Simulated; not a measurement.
## HfZnB in the AlB2 type: Migdal–Eliashberg transition temperature

Wanted: λ, ω_log and Tc of HfZnB in the AlB2 type. The cell shown first is a relaxed one, from steps not shown here.

Method: DFT PBEsol, scalar-relativistic, plane waves, PAW; PAW set soft_1.

The structure was built from a prototype and need not be the compound's stable phase.

## 1. The cell after earlier relaxation steps

Symmetry: P-6m2, No. 187, hexagonal system. The conventional cell has a = 3.586 Å, b = 3.586 Å, c = 3.519 Å, α = 90.00°, β = 90.00°, γ = 120.00°. Hf has 6 B at 2.72 Å and 6 Zn at 2.72 Å nearest. Nearest to B lie 3 Zn at 2.07 Å and 6 Hf at 2.72 Å. Nearest to Zn lie 3 B at 2.07 Å and 6 Hf at 2.72 Å. Farther neighbours are not listed.

## 2. Coupling and resistivity: q 3×3×2, k 9×9×6, scattering 12×12×12

The run that gives the couplings also evaluates McMillan's and Allen and Dynes's formulas and, where asked, the Eliashberg equations, over a range of μ*.

Contents of input.yaml:

```yaml
crystal:
  lattice:
    - [3.5855938059, 0.0, 0.0]
    - [-1.7927969029, 3.1052153236, 0.0]
    - [0.0, 0.0, 3.5192519806]
  atoms:
    - { symbol: Hf, position: [0.0, 0.0, 0.0] }
    - { symbol: B, position: [0.3333333333, 0.6666666667, 0.5] }
    - { symbol: Zn, position: [0.6666666667, 0.3333333333, 0.5] }
kpoints:
  mp_grid: { grid: [9, 9, 6] }
hamiltonian:
  xc: pbesol
  pseudopotentials: { kind: paw, paw: { folder: soft_1 }, xc_functional: pbe }
scf:
  occupations: { method: methfessel_paxton, width: 0.2 }
output:
  eigenvalues: true
phonons:
  method: dfpt
  qmesh: [3, 3, 2]
  temperatures: { t_max: 1000, t_step: 50 }
  qpath:
    path:
      - [[0.0, 0.0, 0.0], [0.5, 0.0, 0.0], [0.33333333, 0.33333333, 0.0], [0.0, 0.0, 0.0], [0.0, 0.0, 0.5], [0.5, 0.0, 0.5], [0.33333333, 0.33333333, 0.5], [0.0, 0.0, 0.5]]
      - [[0.5, 0.0, 0.5], [0.5, 0.0, 0.0]]
      - [[0.33333333, 0.33333333, 0.5], [0.33333333, 0.33333333, 0.0]]
    npoints: 10
  electrical_resistivity:
    mesh: [12, 12, 12]
    temperatures: [20.0, 50.0, 77.0, 100.0, 150.0, 200.0, 300.0, 400.0, 600.0, 800.0]
  superconductivity: { mesh: [12, 12, 12] }
```

Started as:

```sh
$ dft run input.yaml --threads 4 --pin off --max-ram 12288MiB --backend cpu --events-out ev --progress --plain --runs-dir out
```

Numbers of over 12 decimals in the logs are rounded to 6 here.

The program printed:

```text
Engine: dft, aarch64-unknown-linux-gnu
Pseudopotentials: kind: paw
Pseudopotential: Hf, paw, valence charge 26, recommended cutoff 420 eV (normal), soft_1/Hf.paw
Pseudopotential: B, paw, valence charge 3, recommended cutoff 420 eV (normal), soft_1/B.paw
Pseudopotential: Zn, paw, valence charge 12, recommended cutoff 420 eV (normal), soft_1/Zn.paw
Functional definition: PBEsol
  exchange = pbesol_x
  correlation = pbesol_c
Crystal: 3 atoms, lattice volume = 39.183 Å³
Basis set: ecut = 420 eV, 761 PW (Γ), exchange–correlation on 48×48×48 points (8 copies of the dense FFT grid, shifted against one another)
Bands: 25, of which v1, the nominal top of the filled ones, is band 21 counted from 1 (20 counted from 0)
Symmetry: 12 space group operations
k-points: 48 of 486 (time reversal used)
Non-local potential: Hf, projectors of the file, l = 0: 3, l = 1: 2, l = 2: 2, l = 3: 3
Non-local potential: B, projectors of the file, l = 0: 2, l = 1: 2, l = 2: 1
Non-local potential: Zn, projectors of the file, l = 0: 2, l = 1: 2, l = 2: 3, l = 3: 1
PAW form: soft (Blöchl's): semilocal exchange-correlation on the pseudo side does not see the compensation charge
PAW frozen core: Hf, regenerated for the run's functional, and the local potential with it (the file was generated under x = pbe(κ = 0.804, μ = 0.219515), c = pbe(β = 0.066725))
PAW frozen core: B, regenerated for the run's functional, and the local potential with it (the file was generated under x = pbe(κ = 0.804, μ = 0.219515), c = pbe(β = 0.066725))
PAW frozen core: Zn, regenerated for the run's functional, and the local potential with it (the file was generated under x = pbe(κ = 0.804, μ = 0.219515), c = pbe(β = 0.066725))
PAW one-centre angular grid: Hf, 590 points (default); XC on 64 Gauss nodes
PAW one-centre angular grid: B, 110 points (default); XC on 64 Gauss nodes
PAW one-centre angular grid: Zn, 590 points (default); XC on 64 Gauss nodes
Initial density: superposition of atomic densities (chi_scale 0.1, normalization cell, long waves kept (reshape's long-wave potential 0.00 eV rms))
Initial wavefunctions: pseudopotential atomic-orbital guess
Functional: x = pbesol(κ = 0.804, μ = 0.123457), c = pbesol(β = 0.046)
SCF iter   1: F=—  HF=-19035.059169 eV  |F-HF|=—  |Δ(HF+E_count)|=         —  Δρ=1.75e-1  dr2=8.93e0  ethr=3.10e-3  ⟨swp⟩=4.9  Hψ=5100  notcnv=0
preconditioner: auto → Kerker (q_TF=auto, 2.749 Å⁻¹)  [metal: Δε(μ)=0.126 eV  Ē_g=14.578 eV  σ=0.200 eV  W_gap=0.48  n_scr=20 (ndim 8)  ℏωp=37.0 eV  f_vac=0.000  D(μ)=1.43/eV (n_scr^D=8)]
SCF iter   2: F=—  HF=-19033.595292 eV  |F-HF|=—  |Δ(HF+E_count)|=    1.46e0  S|Δr|=    0.00e0  Δρ=4.96e-2  dr2=1.25e0  ethr=3.10e-3  ⟨swp⟩=2.4  Hψ=2248  notcnv=0  defer=3
SCF iter   3: F=—  HF=-19033.286368 eV  |F-HF|=—  |Δ(HF+E_count)|=   3.09e-1  S|Δr|=    0.00e0  Δρ=2.85e-2  dr2=3.81e-1  ethr=3.06e-3  ⟨swp⟩=2.0  Hψ=1741  notcnv=0  defer=6
SCF iter   4: F=—  HF=-19033.202835 eV  |F-HF|=—  |Δ(HF+E_count)|=   8.35e-2  S|Δr|=    0.00e0  Δρ=6.21e-3  dr2=1.16e-2  ethr=9.29e-4  ⟨swp⟩=2.0  Hψ=1849  notcnv=0  defer=6
SCF iter   5: F=—  HF=-19033.210789 eV  |F-HF|=—  |Δ(HF+E_count)|=   7.95e-3  S|Δr|=    0.00e0  Δρ=5.07e-3  dr2=4.76e-3  ethr=2.82e-5  ⟨swp⟩=2.1  Hψ=2578  notcnv=0  defer=6
SCF iter   6: F=—  HF=-19033.205417 eV  |F-HF|=—  |Δ(HF+E_count)|=   5.37e-3  S|Δr|=    0.00e0  Δρ=2.00e-3  dr2=9.18e-4  ethr=1.16e-5  ⟨swp⟩=2.5  Hψ=2285  notcnv=0  defer=6
SCF iter   7: F=—  HF=-19033.205197 eV  |F-HF|=—  |Δ(HF+E_count)|=   2.21e-4  S|Δr|=    0.00e0  Δρ=2.92e-4  dr2=4.55e-5  ethr=2.24e-6  ⟨swp⟩=2.0  Hψ=1495  notcnv=0  defer=6
SCF iter   8: F=—  HF=-19033.205193 eV  |F-HF|=—  |Δ(HF+E_count)|=   3.95e-6  S|Δr|=    0.00e0  Δρ=6.42e-5  dr2=1.83e-6  ethr=1.11e-7  ⟨swp⟩=2.1  Hψ=1782  notcnv=0  defer=6
SCF iter   9: F=—  HF=-19033.205180 eV  |F-HF|=—  |Δ(HF+E_count)|=   1.30e-5  S|Δr|=    0.00e0  Δρ=2.63e-5  dr2=2.36e-7  ethr=4.46e-9  ⟨swp⟩=2.1  Hψ=2169  notcnv=0  defer=6
SCF iter  10: F=—  HF=-19033.205180 eV  |F-HF|=—  |Δ(HF+E_count)|=   1.13e-7  S|Δr|=    0.00e0  Δρ=5.09e-6  dr2=1.20e-8  ethr=5.77e-10  ⟨swp⟩=2.0  Hψ=1971  notcnv=0  defer=6
[...]
SCF 1 converged in 14 iterations: F = -19033.205180 eV  dr2 = 6.61e-13
  greatest PAW one-centre occupation: 0.998 electrons in one spin orbital (limit 2), on the Hf atom at site 0 (counted from 0), in its partial waves of l = 3
phonons: the bands overlap, so this run is a metal and interpolates without the dipole-dipole term. If the crystal is really an insulator or semiconductor, its LO-TO splitting is missing
NSCF: frozen V_eff on 48 k-points
NSCF: frozen V_eff on 100 k-points
DFPT response loops at q = (0, 0, 0) (fractional): preconditioner auto → Kerker (q_TF=auto, 2.749 Å⁻¹) (partly filled bands, converged f_vac=0.000); β = 1.00, the filter's whole step (`scf.mixing.beta` (0.50) is not read by the response loops under this deck's `scf.mixing.preconditioner`; to damp them name `kerker` or `kerker_dos`, under which they read `scf.mixing.beta`, and type it under 1.00, their step now; both keys bind the ground state too); Broyden in place of MSR1
NSCF: frozen V_eff on 200 k-points
DFPT response loops at q = (0, 0, -0.5) (fractional): mixed as the last ones told, above
NSCF: frozen V_eff on 360 k-points
DFPT response loops at q = (0, 0.333333, 0) (fractional): mixed as the last ones told, above
NSCF: frozen V_eff on 360 k-points
DFPT response loops at q = (0, 0.333333, -0.5) (fractional): mixed as the last ones told, above
NSCF: frozen V_eff on 360 k-points
DFPT response loops at q = (0.333333, 0.333333, 0) (fractional): mixed as the last ones told, above
NSCF: frozen V_eff on 360 k-points
DFPT response loops at q = (0.333333, 0.333333, -0.5) (fractional): mixed as the last ones told, above
[...]
SCF iter   5: F=—  HF=-19033.210789 eV  |F-HF|=—  |Δ(HF+E_count)|=   7.95e-3  S|Δr|=    0.00e0  Δρ=5.07e-3  dr2=4.76e-3  ethr=2.82e-5  ⟨swp⟩=2.1  Hψ=2578  notcnv=0  defer=6
SCF iter   6: F=—  HF=-19033.205417 eV  |F-HF|=—  |Δ(HF+E_count)|=   5.37e-3  S|Δr|=    0.00e0  Δρ=2.00e-3  dr2=9.18e-4  ethr=1.16e-5  ⟨swp⟩=2.5  Hψ=2285  notcnv=0  defer=6
SCF iter   7: F=—  HF=-19033.205197 eV  |F-HF|=—  |Δ(HF+E_count)|=   2.21e-4  S|Δr|=    0.00e0  Δρ=2.92e-4  dr2=4.55e-5  ethr=2.24e-6  ⟨swp⟩=2.0  Hψ=1495  notcnv=0  defer=6
SCF iter   8: F=—  HF=-19033.205193 eV  |F-HF|=—  |Δ(HF+E_count)|=   3.95e-6  S|Δr|=    0.00e0  Δρ=6.42e-5  dr2=1.83e-6  ethr=1.11e-7  ⟨swp⟩=2.1  Hψ=1782  notcnv=0  defer=6
[...]
400.00      3.3168e1              no      2.9375e1      2.9375e1      4.0754e1        3.3400e1          3.1000e1
    600.00      5.1206e1              no      4.5492e1      4.5493e1      6.2634e1        5.1513e1          4.7896e1
    800.00      6.9210e1              no      6.1689e1      6.1689e1      8.4251e1        6.9622e1          6.4745e1
  mean free path at 20 K (of a tensor a third of its trace): 2696 nm by what each carries, 2049 by the Fermi surface alone
  Hall coefficient in a weak field at 20 K (a third of the trace): 2.261e-10 m³/C (as a tensor it moves by 26.1 % between the two finest meshes); by each state's relaxation time: 1.951e-10 m³/C; by a constant relaxation time: 1.455e-10 m³/C
  mean free path at 50 K (of a tensor a third of its trace): 94.3 nm by what each carries, 79.4 by the Fermi surface alone
  Hall coefficient in a weak field at 50 K (a third of the trace): 1.971e-10 m³/C (as a tensor it moves by 15.0 % between the two finest meshes); by each state's relaxation time: 1.810e-10 m³/C; by a constant relaxation time: 1.458e-10 m³/C
  mean free path at 77 K (of a tensor a third of its trace): 35.4 nm by what each carries, 31.6 by the Fermi surface alone
  Hall coefficient in a weak field at 77 K (a third of the trace): 1.778e-10 m³/C (as a tensor it moves by 16.2 % between the two finest meshes); by each state's relaxation time: 1.693e-10 m³/C; by a constant relaxation time: 1.463e-10 m³/C
  mean free path at 100 K (of a tensor a third of its trace): 21.9 nm by what each carries, 20.1 by the Fermi surface alone
  Hall coefficient in a weak field at 100 K (a third of the trace): 1.700e-10 m³/C (as a tensor it moves by 17.0 % between the two finest meshes); by each state's relaxation time: 1.643e-10 m³/C; by a constant relaxation time: 1.466e-10 m³/C
  mean free path at 150 K (of a tensor a third of its trace): 11.8 nm by what each carries, 11.0 by the Fermi surface alone
  Hall coefficient in a weak field at 150 K (a third of the trace): 1.622e-10 m³/C (as a tensor it moves by 17.9 % between the two finest meshes); by each state's relaxation time: 1.588e-10 m³/C; by a constant relaxation time: 1.471e-10 m³/C
  mean free path at 200 K (of a tensor a third of its trace): 8.02 nm by what each carries, 7.59 by the Fermi surface alone
  Hall coefficient in a weak field at 200 K (a third of the trace): 1.587e-10 m³/C (as a tensor it moves by 18.2 % between the two finest meshes); by each state's relaxation time: 1.561e-10 m³/C; by a constant relaxation time: 1.473e-10 m³/C
  mean free path at 300 K (of a tensor a third of its trace): 4.91 nm by what each carries, 4.69 by the Fermi surface alone
  Hall coefficient in a weak field at 300 K (a third of the trace): 1.553e-10 m³/C (as a tensor it moves by 18.3 % between the two finest meshes); by each state's relaxation time: 1.533e-10 m³/C; by a constant relaxation time: 1.478e-10 m³/C
  mean free path at 400 K (of a tensor a third of its trace): 3.55 nm by what each carries, 3.40 by the Fermi surface alone
  Hall coefficient in a weak field at 400 K (a third of the trace): 1.541e-10 m³/C (as a tensor it moves by 18.4 % between the two finest meshes); by each state's relaxation time: 1.524e-10 m³/C; by a constant relaxation time: 1.482e-10 m³/C
  mean free path at 600 K (of a tensor a third of its trace): 2.29 nm by what each carries, 2.20 by the Fermi surface alone
  Hall coefficient in a weak field at 600 K (a third of the trace): 1.542e-10 m³/C (as a tensor it moves by 18.5 % between the two finest meshes); by each state's relaxation time: 1.526e-10 m³/C; by a constant relaxation time: 1.497e-10 m³/C
  mean free path at 800 K (of a tensor a third of its trace): 1.69 nm by what each carries, 1.63 by the Fermi surface alone
  Hall coefficient in a weak field at 800 K (a third of the trace): 1.562e-10 m³/C (as a tensor it moves by 18.8 % between the two finest meshes); by each state's relaxation time: 1.546e-10 m³/C; by a constant relaxation time: 1.521e-10 m³/C
  the resistivity times a path that all electrons share, by the Fermi surface of the deck's mesh alone (a third of the trace): 1.115e-15 Ω·m²
  not converged in the mesh (λ; λ_tr; the resistivity at 20 K by 29.50 %; the resistivity at 50 K by 41.45 %; the resistivity at 77 K by 42.35 %; the resistivity at 100 K by 42.10 %; the resistivity at 150 K by 41.74 %; the resistivity at 200 K by 41.53 %; the resistivity at 300 K by 41.25 %; the resistivity at 400 K by 41.12 %; the resistivity at 600 K by 41.08 %; the resistivity at 800 K by 40.83 %): between neighb [...]
  vibrations of 18 cells: unjudged by the run; compare a larger repeat
  the changes of the potential over all sites missed a rigid shift's by 0.00 % (the site terms' by 0.01 %)
  between the force constants' wavevectors the phonons are obtained by Fourier interpolation alone: along a vector of fewer than three repeats the shortest translation of the supercell is 7.039 Å, and under 7.500 Å the phonon self-energy is left out by default: enlarge phonons.supercell (under dfpt, phonons.qmesh)
--- Superconductivity: potentials and phonons of a 3×3×2 supercell ---
           mesh         λ    ħω_log (meV)  μ* declared at (meV)
       12×12×12    0.5991          16.890               26.276
          6×6×6    0.5609          17.000               26.491
          3×3×3    0.5620          18.369               27.343
  λ by the species' shares of the modes' patterns: Hf 0.3023, B 0.1672, Zn 0.1296
  with the Fermi level up to 77.7 meV (the hardest mode) off, states and modes as they are: density of states 0.5117 to 0.5439 /eV of one spin and cell, λ 0.5990 to 0.6156
  transition temperature on the deck's mesh (K), isotropic and anisotropic, restricted to the Fermi surface (FSR) and over the full bandwidth (FBW), and the last with the density of states resolved in a narrower window:
        μ*   McMillan   Allen–Dynes      iso. FSR      iso. FBW    aniso. FSR    aniso. FBW  narrow window
      0.08      5.460         5.663         5.018         5.015         5.171         5.171          5.173
      0.10      4.462         4.612         3.988         3.988         4.136         4.138          4.137
      0.12      3.555         3.663         3.102         3.105         3.241         3.246          3.243
      0.13      3.138         3.229         2.710         2.716         2.845         2.852          2.848
      0.14      2.747         2.823         2.352         2.361         2.482         2.491          2.486
      0.16      2.045         2.097         1.734         1.746         1.851         1.865          1.858
      0.20      0.976         0.997         0.848         0.865         0.939         0.957          0.948
  isotope coefficients −∂ln Tc/∂ln M under μ* = 0.13, the force constants as they are, of the isotropic transitions restricted to the Fermi surface and over the full bandwidth: Hf 0.289 and 0.289, B 0.036 and 0.035, Zn 0.059 and 0.059
  gaps at the Fermi level over the full bandwidth under μ* = 0.1, 1.034 K: 0.451 to 0.966 meV
  gaps at the Fermi level over the full bandwidth under μ* = 0.13, 0.713 K: 0.294 to 0.684 meV
  gaps at the Fermi level over the full bandwidth under μ* = 0.16, 0.466 K: 0.180 to 0.462 meV
  not converged in the mesh (λ, the transition temperature): between neighbouring meshes, the two finest first, λ moves by 6.37 % and 0.21 % and the anisotropic transition temperature over the full bandwidth at μ* = 0.13 by 21.17 % and 31.61 %; converged means that the two finest part by at most 2.00 % and 5.00 %
  vibrations of 18 cells: unjudged by the run; compare a larger repeat
  the changes of the potential over all sites missed a rigid shift's by 0.00 % (the site terms' by 0.01 %)
  between the force constants' wavevectors the phonons are obtained by Fourier interpolation alone: along a vector of fewer than three repeats the shortest translation of the supercell is 7.039 Å, and under 7.500 Å the phonon self-energy is left out by default: enlarge phonons.supercell (under dfpt, phonons.qmesh)
[key lines of the parts left out:]
SCF converged after 14 iterations
Free energy (F): -19033.205180 eV
Fermi energy:    16.038685 eV
```

Run time: 3.4 min. Hardware: 4 threads of Arm Neoverse V2, shared host; peak memory 0.84 GiB; 13 min of CPU time.

In the SCF lines HF is the Harris–Foulkes energy and dr2 the Hartree energy of the density residual, in eV; the loop may stop once dr2 is under the threshold and the program's other checks hold. Hψ counts applications of the Hamiltonian.

Numbers from this step:

```yaml
volume_per_atom: 13.06 Å³/atom
metallic_on_mesh: yes
gap_on_the_k_mesh: 0 eV
zero_point_energy: 0.1458 eV/cell
share_of_imaginary_modes_in_the_plain_interpolation_between_solved_wavevectors: 0
highest_frequency_solved_or_plainly_interpolated: 626.3 cm⁻¹
debye_temperature_second_moment: 592 K
resistivity_at_300_k: 24.07 μΩ cm, mean of the axes
coupling_constant_lambda: 0.5991
density_of_states_at_the_fermi_level: 0.5159 states/eV a spin and cell
log_mean_phonon_energy_omega_log: 16.89 meV
transport_coupling_constant_lambda_tr: 0.6205, 0.6205, 0.6725 (xx, yy, zz)
drude_plasma_energy: 5.704, 5.704, 5.053 eV (xx, yy, zz)
resistivity_times_mean_free_path: 10.5, 10.5, 12.45 × 10⁻¹⁶ Ω m² (xx, yy, zz)
second_moment_phonon_energy_omega: 26.28 meV
```

Transition temperatures:

```
  μ*  McMillan Tc (K)  Allen–Dynes Tc (K)  isotropic Fermi-surface Tc (K)  isotropic full bandwidth Tc (K)  anisotropic Fermi-surface Tc (K)  anisotropic full bandwidth Tc (K)  anisotropic narrow window Tc (K)
0.08             5.46                5.66                            5.02                             5.01                              5.17                               5.17                              5.17
 0.1             4.46                4.61                            3.99                             3.99                              4.14                               4.14                              4.14
0.12             3.55                3.66                             3.1                             3.11                              3.24                               3.25                              3.24
0.13             3.14                3.23                            2.71                             2.72                              2.84                               2.85                              2.85
0.14             2.75                2.82                            2.35                             2.36                              2.48                               2.49                              2.49
0.16             2.04                 2.1                            1.73                             1.75                              1.85                               1.86                              1.86
 0.2            0.976               0.997                           0.848                            0.865                             0.939                              0.957                             0.948
```

(Part 1 of 3 ends here.)

[Logs are printed without paths, hosts, clocks, repeated set-up lines and the standing remarks that a program may print on its own settings, such as how far it seeks lower states.]

[Hosts, paths, dates, database ids (printed as entryN), source tags and the programs' standing remarks are cut or masked in the printed files.]
